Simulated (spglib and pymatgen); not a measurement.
Simulated powder pattern, Cu Kα1, λ = 1.54056 Å (kinematic, ideal powder, no thermal factors, no anomalous dispersion; the 14 strongest lines at most, above 1 %, up to 2θ = 90°):

| 2θ (°) | I/Imax (%) |
|---|---|
| 34.49 | 43 |
| 40.68 | 100 |
| 42.58 | 27 |
| 61.79 | 15 |
| 66.00 | 30 |
| 72.73 | 23 |
| 83.04 | 6.8 |
| 86.83 | 10 |
| 88.09 | 8.2 |

Which structure gives this pattern?
A. YN, Fm-3m (No. 225), a = b = c = 4.8967 Å, α = β = γ = 90.00°
B. Y5Ge3, P6₃/mcm (No. 193), a = b = 8.4932 Å, c = 6.4454 Å, α = β = 90.00°, γ = 120.00°
C. YGe, Cmcm (No. 63), a = 4.2826 Å, b = 10.7244 Å, c = 3.9546 Å, α = β = γ = 90.00°
D. YFe2, Fd-3m, origin choice 1 (No. 227), a = b = c = 7.3492 Å, α = β = γ = 90.00°

D, YFe2, Fd-3m, origin choice 1 (No. 227), a = b = c = 7.3492 Å, α = β = γ = 90.00°

Other candidates: Y5Ge3, DFT-relaxed, Materials Project mp-17751; YN, DFT-relaxed, Materials Project mp-2114; YGe, DFT-relaxed, Materials Project mp-9971.

Structure: Materials Project mp-1570, relaxed with DFT. Worked out with spglib and pymatgen to 0.01 Å.
